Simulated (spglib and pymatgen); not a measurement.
ScZn2 in P6₃/mmc

Space group P6₃/mmc (No. 194); a = b = 5.226 Å, c = 8.425 Å, α = β = 90.00°, γ = 120.00°

| atom | site | symmetry | x | y | z |
|---|---|---|---|---|---|
| Sc | 4f | 3m. | 0.6667 | 0.3333 | 0.0613 |
| Zn | 2a | -3m. | 0.0000 | 0.0000 | 0.0000 |
| Zn | 6h | mm2 | 0.1708 | 0.3416 | 0.2500 |

In the conventional cell, repeated periodically, the Sc atom at (0.6667, 0.3333, 0.0613) of the first cell is removed; no atom relaxes.

### Question
Give the symmetry of the changed crystal and its independent sites.

### Answer
Trigonal, point group 3m (order 6, from 24), Pearson symbol hP11. Geometry alone; nothing is said of energy. Sites in one of the equivalent settings:

Space group P3m1 (No. 156); a = b = 5.2259 Å, c = 8.4247 Å, α = β = 90.00°, γ = 120.00°

| atom | site | symmetry | x | y | z |
|---|---|---|---|---|---|
| Sc | 1b | 3m. | 0.3333 | 0.6667 | 0.5613 |
| Sc | 1c | 3m. | 0.6667 | 0.3333 | 0.4387 |
| Sc | 1b | 3m. | 0.3333 | 0.6667 | 0.9387 |
| Zn | 1a | 3m. | 0.0000 | 0.0000 | 0.0000 |
| Zn | 1a | 3m. | 0.0000 | 0.0000 | 0.5000 |
| Zn | 3d | .m. | 0.1708 | 0.3416 | 0.2500 |
| Zn | 3d | .m. | 0.3416 | 0.1708 | 0.7500 |

The structure is the DFT-relaxed one (GGA, GGA+U or r2SCAN) of Materials Project entry mp-13503. Worked out with spglib and pymatgen to 0.01 Å.
